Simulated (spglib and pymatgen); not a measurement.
A powder of Hf(Al$_{2}$Fe)$_{4}$ is tetragonal.

Simulated powder pattern, Cu Kα, λ = 1.54184 Å (kinematic, ideal powder, no thermal factors, no anomalous dispersion; the 18 strongest lines at most, above 1 %, up to 2θ = 90°):

```
2θ (°)  I/Imax (%)
------  ----------
14.62           64
20.60           56
29.39           69
29.48           46
33.06           32
36.24           52
41.90          100
42.11           83
42.18           68
47.19           14
49.67           21
56.80           19
60.97           37
61.18           14
68.90           19
69.36           15
76.92           24
77.07           19
```

Task: Assign Miller indices and find the cell.

Result: Centring I, a = b = 8.5690 Å, c = 4.9901 Å, α = β = γ = 90.00°. Lines: 14.62° (110), 20.60° (101), 29.39° (211), 29.48° (220), 33.06° (310), 36.24° (301), 41.90° (202), 42.11° (321), 42.18° (400), 47.19° (222), 49.67° (312), 56.80° (431)+(501), 60.97° (422), 61.18° (440), 68.90° (323), 69.36° (620), 76.92° (602), 77.07° (631). The structure behind the pattern has space group I4/mmm (No. 139); the lines alone need not fix it.

Coordinates from mp-1104561 of the Materials Project (computed, not measured). Worked out with spglib and pymatgen to 0.01 Å.
